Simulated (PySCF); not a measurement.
Gas-phase reaction: 4 CH3SiH2 + C5H8 (cyclic) = 4 SiH4 + 3 C3H4 (propyne)

Energies from PySCF, thermal terms from the rigid-rotor harmonic-oscillator model, ideal gas at 1 bar. † marks an energy on the PBE0/def2-TZVP geometry and frequencies; other levels use their own. Open shells (unrestricted): CH3SiH2 (multiplicity 2); the rest are closed-shell singlets. B3LYP is the form with VWN-RPA correlation. CH3SiH2: computed as isolated molecules; such fragments, hydroxides, amides, oligomers or adducts are transient or little studied in the gas. The harmonic model lacks anharmonicity and excited electronic states, which grow with temperature; levels with a mode under 35 cm⁻¹ are left out. Internal rotation in CH3SiH2 is treated as a harmonic vibration of one conformer, which makes the entropy rough.

```json
[
 {"level": "B3LYP/def2-TZVP†", "ΔE electronic, kJ": "114", "ΔH°(298 K), kJ": "47", "ΔS°(298 K), J/K": "197", "ΔG°(1800 K), kJ": "-309"},
 {"level": "M06-2X/def2-TZVP†", "ΔE electronic, kJ": "177", "ΔH°(298 K), kJ": "110", "ΔS°(298 K), J/K": "197", "ΔG°(1800 K), kJ": "-246"},
 {"level": "PBE/def2-SVP", "ΔE electronic, kJ": "236", "ΔH°(298 K), kJ": "171", "ΔS°(298 K), J/K": "198", "ΔG°(1800 K), kJ": "-184"},
 {"level": "r2SCAN/def2-TZVP†", "ΔE electronic, kJ": "245", "ΔH°(298 K), kJ": "177", "ΔS°(298 K), J/K": "197", "ΔG°(1800 K), kJ": "-179"},
 {"level": "LDA/def2-TZVP†", "ΔE electronic, kJ": "289", "ΔH°(298 K), kJ": "222", "ΔS°(298 K), J/K": "197", "ΔG°(1800 K), kJ": "-134"}
]
```
ΔH° is lowest at B3LYP/def2-TZVP† and highest at LDA/def2-TZVP†. No reference value is set beside these.
